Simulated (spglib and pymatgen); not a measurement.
# Er2Ti2O7 in Fd-3m

Space group Fd-3m, origin choice 1 (No. 227); a = 10.0361 Å, b = 10.0361 Å, c = 10.0361 Å, α = 90.00°, β = 90.00°, γ = 90.00°

| atom | site | symmetry | x | y | z |
|---|---|---|---|---|---|
| Er | 16d | .-3m | 0.6250 | 0.6250 | 0.6250 |
| Ti | 16c | .-3m | 0.1250 | 0.1250 | 0.1250 |
| O | 8b | -43m | 0.5000 | 0.5000 | 0.5000 |
| O | 48f | 2.mm | 0.0000 | 0.0000 | 0.2068 |

Problem. Decompose the zone-centre vibrations into irreducible representations and say which are IR or Raman active.

Solution. Point group m-3m, 22 atoms in the primitive cell, 66 modes. Γ = A1g + Eg + 2T1g + 4T2g + 3A2u + 3Eu + 8T1u + 4T2u. Acoustic: T1u. IR active: 7T1u. Raman active: A1g + Eg + 4T2g. Silent: 2T1g + 3A2u + 3Eu + 4T2u. (Labels as in phonopy's character tables, standard setting.)

Coordinates from mp-5889 of the Materials Project (computed, not measured). By spglib and pymatgen, symprec 0.01 Å.
